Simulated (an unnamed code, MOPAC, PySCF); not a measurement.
Potential energy curve for AlC (cation, charge +1), lowest triplet found (which spin is the ground state isn't settled by this scan). Each curve is given relative to its own lowest point between 1.63 and 2.22 Å, where full CI is lowest.

```
R / Å     A      B      C
-----  ----  -----  -----
1.43   30.8  171.3  191.3
1.54    6.9   89.8  105.1
1.63    0.0   48.9   60.2
1.70    0.9   28.2   36.7
1.81   10.4    9.4   14.2
1.87   18.0    4.1    7.3
1.93   25.9    1.2    3.0
1.99   33.1    0.1    0.7
2.03   36.9    0.0    0.0
2.15   43.3    1.8    0.4
2.22   44.5    3.4    1.7
```

Energies in mEh.

Question: Which curve belongs to which method? The methods are AM1, unrestricted, heats of formation run with MOPAC 23.2.5; FIC MRCISD+Q on CASSCF(6,8)/aug-cc-pVDZ, frozen core (unnamed code); unrestricted B3LYP/3-21G run with PySCF.

Answer: A is AM1; B is MRCISD+Q; C is UKS-B3LYP/3-21G.

The scan ran from 1.43 to 6.71 Å; beyond the distances shown full CI changes its symmetry label. The unrestricted determinant behind UKS-B3LYP/3-21G is spin-contaminated at 1.43 to 2.15 Å (<S²> up to 2.6, against 2.00 for a pure triplet).
